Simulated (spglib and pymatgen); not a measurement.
Simulated powder pattern, Co Kα, λ = 1.79026 Å (kinematic, ideal powder, no thermal factors, no anomalous dispersion; the 14 strongest lines at most, above 1 %, up to 2θ = 90°):

```tsv
2θ (°)	I/Imax (%)
23.97	76
25.01	42
26.40	56
27.16	100
28.64	60
32.81	49
32.96	29
33.75	49
33.79	38
35.61	36
36.01	40
40.86	31
43.22	38
63.62	34
```

**Question.** To which candidate does the pattern belong?
A) Rb3Cu2Cl7, Ccce, origin choice 1 (No. 68), a = 7.1544 Å, b = 24.9639 Å, c = 7.1639 Å, α = β = γ = 90.00°
B) K2CuCl3, Pnma (No. 62), a = 11.9944 Å, b = 4.0939 Å, c = 12.5430 Å, α = β = γ = 90.00°
C) Cs2CuBr4, Pnma (No. 62), a = 10.2815 Å, b = 7.9872 Å, c = 12.9518 Å, α = β = γ = 90.00°
D) Cs2CuCl4, Pnma (No. 62), a = 9.8399 Å, b = 7.6237 Å, c = 12.3360 Å, α = β = γ = 90.00°

**Answer.** D, Cs2CuCl4, Pnma (No. 62), a = 9.8399 Å, b = 7.6237 Å, c = 12.3360 Å, α = β = γ = 90.00°

Other candidates: K2CuCl3, DFT-relaxed, Materials Project mp-569952; Cs2CuBr4, DFT-relaxed, Materials Project mp-1192723; Rb3Cu2Cl7, DFT-relaxed, Materials Project mp-27804.

Structure: Materials Project mp-616439, relaxed with DFT. (spglib and pymatgen; tolerance 0.01 Å.)
